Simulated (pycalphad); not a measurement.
An equivalent pycalphad script:

```python
from pycalphad import Database, equilibrium, calculate, variables as v
import numpy as np
db = Database('COST507.tdb')
comps = ['TI', 'NB', 'VA']
phases = ['BCC_A2', 'HCP_A3', 'LIQUID']
eq = equilibrium(db, comps, phases, {v.X('NB'): 0.0161, v.T: np.arange(2850, 499, -100), v.P: 101325, v.N: 1}, output=['HM', 'SM'])
```

Source of the numbers: pycalphad with the COST 507 light-alloy database (1999); pressure 1 atm. The data set is of 1999 and partly superseded. Phase fractions are per mole of atoms. Kinetics are ignored, which matters at the lower temperatures.

Results at three of the temperatures:

```
T = 2550.00 K, P = 101325 Pa, N = 1 mol of atoms
G = -185510 J/mol, H = 98305 J/mol, S = 111.30 J/(mol K)  (SER reference)
chemical potentials (J/mol): Ti -184334, Nb -257354
phase             fraction      x(Ti)      x(Nb)
LIQUID              1.0000     0.9839     0.0161
```

```
T = 2150.00 K, P = 101325 Pa, N = 1 mol of atoms
G = -142520 J/mol, H = 79846 J/mol, S = 103.43 J/(mol K)  (SER reference)
chemical potentials (J/mol): Ti -141557, Nb -201384
phase             fraction      x(Ti)      x(Nb)
LIQUID              1.0000     0.9839     0.0161
```

```
T = 1350.00 K, P = 101325 Pa, N = 1 mol of atoms
G = -70916 J/mol, H = 35995 J/mol, S = 79.19 J/(mol K)  (SER reference)
chemical potentials (J/mol): Ti -70352, Nb -105436
phase             fraction      x(Ti)      x(Nb)
BCC_A2              1.0000     0.9839     0.0161
```

Changes of the phase set, refined by bisection:

| T (K) | phases above | phases below |
|---|---|---|
| 1943.5 | liquid | bcc + liquid |
| 1943.2 | bcc + liquid | bcc |
| 1125.6 | bcc | bcc + hcp |
| 1009.3 | bcc + hcp | hcp |
| 823.7 | hcp | bcc + hcp |

BCC_A2 is bcc.
